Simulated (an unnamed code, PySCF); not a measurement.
Breaking a bond: CH (cation, charge +1), singlet. Each curve is given relative to its own lowest point near equilibrium.

| R / Å | A | B | C | D |
|---|---|---|---|---|
| 0.85 | 45.1 | 47.3 | 45.8 | 48.3 |
| 0.92 | 21.6 | 23.2 | 22.1 | 23.3 |
| 0.96 | 12.9 | 14.3 | 13.3 | 14.1 |
| 1.03 | 3.8 | 4.6 | 4.0 | 4.3 |
| 1.09 | 0.5 | 0.8 | 0.6 | 0.7 |
| 1.10 | 0.2 | 0.5 | 0.3 | 0.4 |
| 1.14 | 0.0 | 0.0 | 0.0 | 0.0 |
| 1.17 | 0.5 | 0.3 | 0.4 | 0.4 |
| 1.18 | 0.7 | 0.5 | 0.6 | 0.6 |
| 1.26 | 4.3 | 3.6 | 4.1 | 4.1 |
| 1.33 | 9.1 | 8.1 | 8.7 | 8.8 |
| 1.43 | 17.2 | 16.1 | 16.6 | 16.8 |
| 1.56 | 28.7 | 27.7 | 27.9 | 28.2 |
| 1.71 | 41.7 | 41.4 | 40.6 | 40.9 |
| 1.87 | 54.2 | 55.3 | 52.8 | 53.2 |
| 2.05 | 65.9 | 69.2 | 64.2 | 63.8 |
| 2.32 | 78.7 | 86.6 | 76.6 | 72.5 |
| 2.49 | 84.3 | 95.3 | 81.9 | 75.3 |
| 2.79 | 90.4 | 107.2 | 87.7 | 78.8 |
| 3.04 | — | 114.3 | — | 80.8 |
| 3.46 | — | 121.9 | — | 82.7 |
| 3.92 | — | 126.1 | — | 83.2 |
| 4.50 | — | 128.2 | — | 82.7 |

Energies in kcal/mol.

Task: Which curve belongs to which method? The methods are FIC MRCISD+Q on CASSCF(4,5)/cc-pVQZ, frozen core (unnamed code); the unnamed code with SC NEVPT2 on CASSCF(4,5)/cc-pVQZ, frozen core; the unnamed code with restricted PBE0/cc-pVQZ; unrestricted B3LYP/6-31G*, spherical d (PySCF).

Result: A is MRCISD+Q; B is RKS-PBE0; C is NEVPT2; D is UKS-B3LYP/6-31G*.

A dash means that the run gave no value there, or that the column was ended at a point which the program doubted or which failed a test of continuity chosen for this set; such a test can also cut sound points.

The restricted form behind RKS-PBE0 keeps the bonding electrons paired and can't separate into open-shell fragments. The unrestricted determinant behind UKS-B3LYP/6-31G* is spin-contaminated at 0.85 to 4.50 Å (<S²> up to 1.0, against 0.00 for a pure singlet).
